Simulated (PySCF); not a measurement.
Proton-shift isomers of CC(=O)CC#N. All species are isolated molecules in the gas phase. One relaxed conformer stands for each flexible species; it need not be the lowest. Strings in code marks are SMILES.

All values below come from PBE-D3(BJ)/def2-TZVP // CAM-B3LYP-D3(BJ)/def2-TZVP (PySCF). Excitations are Tamm–Dancoff values on a coarser integration grid. The basis has no diffuse functions, so Rydberg states are missing or too high.

| species | S1–T1 gap (TDA) (eV) | HOMO (eV) | HOMO–LUMO gap (eV) |
|---|---|---|---|
| `C(=O)(C)CC#N` | 0.59 | -6.42 | 4.12 |
| `N#CCC(=C)O` | 1.33 | -6.13 | 5.17 |
| `N#C/C=C(/C)O` | 1.90 | -6.20 | 4.40 |
| `C/C(O)=C\C#N` | 1.80 | -6.05 | 4.37 |
